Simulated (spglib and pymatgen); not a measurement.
Space group I-4 (No. 82); a = 6.452 Å, b = 6.452 Å, c = 12.735 Å, α = 90.00°, β = 90.00°, γ = 90.00°

```csv
atom,site,symmetry,x,y,z
In,2c,-4..,0.0000,0.5000,0.2500
In,2b,-4..,0.0000,0.0000,0.5000
Cu,2a,-4..,0.0000,0.0000,0.0000
Ag,2d,-4..,0.5000,0.0000,0.2500
Te,8g,1,0.2696,0.2619,0.3805
```

In the conventional cell, repeated periodically, the In atom at (0.0000, 0.5000, 0.2500) of the first cell is removed; no atom relaxes.

Question: Which space group has the crystal after this change?

Answer: Tetragonal, point group -4 (order 4, from 4), Pearson symbol tP15. Sites in one of the equivalent settings:

Space group P-4 (No. 81); a = b = 6.4523 Å, c = 12.7349 Å, α = β = γ = 90.00°

```csv
atom,site,symmetry,x,y,z
In,2g,2..,0.5000,0.0000,0.2500
Cu,2g,2..,0.0000,0.5000,0.2500
Ag,1a,-4..,0.0000,0.0000,0.0000
Te,4h,1,0.2304,0.7381,0.1305
In,1b,-4..,0.0000,0.0000,0.5000
Ag,1d,-4..,0.5000,0.5000,0.5000
Te,4h,1,0.2381,0.2696,0.3695
```

The structure is the DFT-relaxed one (GGA, GGA+U or r2SCAN) of Materials Project entry mp-1224246. Worked out with spglib and pymatgen to 0.01 Å.
